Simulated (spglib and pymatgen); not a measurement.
Space group Pnma (No. 62); a = 7.735 Å, b = 6.400 Å, c = 7.290 Å, α = 90.00°, β = 90.00°, γ = 90.00°

| atom | site | symmetry | x | y | z |
|---|---|---|---|---|---|
| Sn | 4c | .m. | 0.1277 | 0.2500 | 0.7541 |
| P | 4c | .m. | 0.3719 | 0.2500 | 0.3735 |
| O | 4c | .m. | 0.0388 | 0.2500 | 0.0128 |
| O | 8d | 1 | 0.3690 | 0.0609 | 0.2461 |
| O | 4c | .m. | 0.2116 | 0.2500 | 0.4954 |
| F | 4c | .m. | 0.1205 | 0.7500 | 0.3469 |

Task: Generate every atomic position in the conventional cell.

Result: 28 atoms, in fractional coordinates:

```csv
atom,x,y,z
Sn,0.1277,0.2500,0.7541
Sn,0.3723,0.7500,0.2541
Sn,0.6277,0.2500,0.7459
Sn,0.8723,0.7500,0.2459
P,0.1281,0.7500,0.8735
P,0.3719,0.2500,0.3735
P,0.6281,0.7500,0.6265
P,0.8719,0.2500,0.1265
O,0.0388,0.2500,0.0128
O,0.4612,0.7500,0.5128
O,0.5388,0.2500,0.4872
O,0.9612,0.7500,0.9872
O,0.1310,0.5609,0.7461
O,0.1310,0.9391,0.7461
O,0.3690,0.0609,0.2461
O,0.3690,0.4391,0.2461
O,0.6310,0.5609,0.7539
O,0.6310,0.9391,0.7539
O,0.8690,0.0609,0.2539
O,0.8690,0.4391,0.2539
O,0.2116,0.2500,0.4954
O,0.2884,0.7500,0.9954
O,0.7116,0.2500,0.0046
O,0.7884,0.7500,0.5046
F,0.1205,0.7500,0.3469
F,0.3795,0.2500,0.8469
F,0.6205,0.7500,0.1531
F,0.8795,0.2500,0.6531
```

Coordinates from mp-1007694 of the Materials Project (computed, not measured). Worked out with spglib and pymatgen to 0.01 Å.
